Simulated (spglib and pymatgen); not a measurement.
YCuAs2: a form to analyse

This cell was written in a non-standard basis with a shifted origin.

```cif
data_As4Cu2Y2
_chemical_formula_sum 'As4 Cu2 Y2'
_space_group_name_H-M_alt 'P 1'
_space_group_IT_number 1
_cell_length_a 5.48600
_cell_length_b 3.87919
_cell_length_c 10.67655
_cell_angle_alpha 90.000
_cell_angle_beta 75.113
_cell_angle_gamma 45.000
loop_
_space_group_symop_operation_xyz
  'x, y, z'
loop_
_atom_site_label
_atom_site_type_symbol
_atom_site_fract_x
_atom_site_fract_y
_atom_site_fract_z
_atom_site_occupancy
As1 As 0.34645 0.32498 0.55956 1
As2 As 0.84645 0.32498 0.55956 1
As3 As 0.50397 0.16746 0.90204 1
As4 As 0.68893 0.48250 0.21708 1
Cu1 Cu 0.34645 0.82498 0.05956 1
Cu2 Cu 0.84645 0.82498 0.05956 1
Y1 Y 0.11017 0.06126 0.79584 1
Y2 Y 0.08273 0.58870 0.32328 1
```

Q: Find the space group, the conventional cell and the occupied Wyckoff positions.

A: Tetragonal, point group 4/mmm, Pearson symbol tP8; the primitive cell holds 8 atoms. Sites, in one of the equivalent choices of origin:

Space group P4/nmm, origin choice 1 (No. 129); a = b = 3.879 Å, c = 9.947 Å, α = β = γ = 90.00°

```json
[
 {"atom": "Y", "site": "2c", "symmetry": "4mm", "x": "0.5000", "y": "0.0000", "z": "0.2363"},
 {"atom": "Cu", "site": "2b", "symmetry": "-4m2", "x": "0.5000", "y": "0.5000", "z": "0.5000"},
 {"atom": "As", "site": "2a", "symmetry": "-4m2", "x": "0.0000", "y": "0.0000", "z": "0.0000"},
 {"atom": "As", "site": "2c", "symmetry": "4mm", "x": "0.0000", "y": "0.5000", "z": "0.3425"}
]
```

Structure: Materials Project mp-10991, relaxed with DFT. By spglib and pymatgen, symprec 0.01 Å.
